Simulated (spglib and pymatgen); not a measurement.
Simulated powder pattern, Co Kα, λ = 1.79026 Å (kinematic, ideal powder, no thermal factors, no anomalous dispersion; the 14 strongest lines at most, above 1 %, up to 2θ = 90°):

| 2θ (°) | I/Imax (%) |
|---|---|
| 27.11 | 14 |
| 27.64 | 33 |
| 39.31 | 25 |
| 39.75 | 37 |
| 39.98 | 31 |
| 40.58 | 100 |
| 40.85 | 38 |
| 41.01 | 72 |
| 47.24 | 14 |
| 48.23 | 71 |
| 49.21 | 50 |
| 65.20 | 15 |
| 65.82 | 19 |
| 80.25 | 18 |

Task: To which candidate does the pattern belong?
A) Dy2GaCu3, Cm (No. 8), a = 9.7917 Å, b = 4.2792 Å, c = 6.8872 Å, α = γ = 90.00°, β = 131.56°
B) Dy4Ga21Ni10, C2/m (No. 12), a = 20.9757 Å, b = 4.0807 Å, c = 15.5307 Å, α = γ = 90.00°, β = 125.03°
C) Dy2Ga3Co, Cm (No. 8), a = 10.2925 Å, b = 4.2996 Å, c = 7.0553 Å, α = γ = 90.00°, β = 132.08°
D) Sm2Ga3Co, Pmm2 (No. 25), a = 3.8368 Å, b = 4.2971 Å, c = 7.5854 Å, α = β = γ = 90.00°

Result: C, Dy2Ga3Co, Cm (No. 8), a = 10.2925 Å, b = 4.2996 Å, c = 7.0553 Å, α = γ = 90.00°, β = 132.08°

Other candidates: Sm2Ga3Co, DFT-relaxed, Materials Project mp-1219202; Dy4Ga21Ni10, DFT-relaxed, Materials Project mp-1185142; Dy2GaCu3, DFT-relaxed, Materials Project mp-1225427.

Structure: Materials Project mp-1225455, relaxed with DFT. Analysis: spglib and pymatgen, 0.01 Å.
